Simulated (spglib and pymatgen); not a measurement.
Space group R-3c, hexagonal axes (No. 167); a = 8.6588 Å, b = 8.6588 Å, c = 21.3156 Å, α = 90.00°, β = 90.00°, γ = 120.00°

| atom | site | symmetry | x | y | z |
|---|---|---|---|---|---|
| Li | 6b | -3. | 0.0000 | 0.0000 | 0.0000 |
| Sn | 12c | 3. | 0.0000 | 0.0000 | 0.1420 |
| P | 18e | .2 | 0.2946 | 0.2946 | 0.2500 |
| O | 36f | 1 | 0.1971 | 0.1979 | 0.1909 |
| O | 36f | 1 | 0.1863 | 0.0193 | 0.0790 |

### Question
How many optical modes are there at Γ, of which symmetry, and which show in IR and Raman spectra?

### Answer
Point group -3m, 36 atoms in the primitive cell, 108 modes. Γ = 8A1g + 9A2g + 17Eg + 9A1u + 10A2u + 19Eu. Acoustic: A2u + Eu. IR active: 9A2u + 18Eu. Raman active: 8A1g + 17Eg. Silent: 9A2g + 9A1u. (Labels as in phonopy's character tables, standard setting.)

Coordinates from mp-562473 of the Materials Project (computed, not measured). By spglib and pymatgen, symprec 0.01 Å.
